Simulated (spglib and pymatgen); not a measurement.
**DyGa3 in Pm-3m**

Space group Pm-3m (No. 221); a = 4.240 Å, b = 4.240 Å, c = 4.240 Å, α = 90.00°, β = 90.00°, γ = 90.00°

```json
[
 {"atom": "Dy", "site": "1a", "symmetry": "m-3m", "x": "0.0000", "y": "0.0000", "z": "0.0000"},
 {"atom": "Ga", "site": "3c", "symmetry": "4/mm.m", "x": "0.0000", "y": "0.5000", "z": "0.5000"}
]
```

Q: Expand the sites to the full conventional cell.

A: 4 atoms, in fractional coordinates:

```
atom       x       y       z
----  ------  ------  ------
Dy    0.0000  0.0000  0.0000
Ga    0.0000  0.5000  0.5000
Ga    0.5000  0.0000  0.5000
Ga    0.5000  0.5000  0.0000
```

The structure is the DFT-relaxed one (GGA, GGA+U or r2SCAN) of Materials Project entry mp-570291. Worked out with spglib and pymatgen to 0.01 Å.
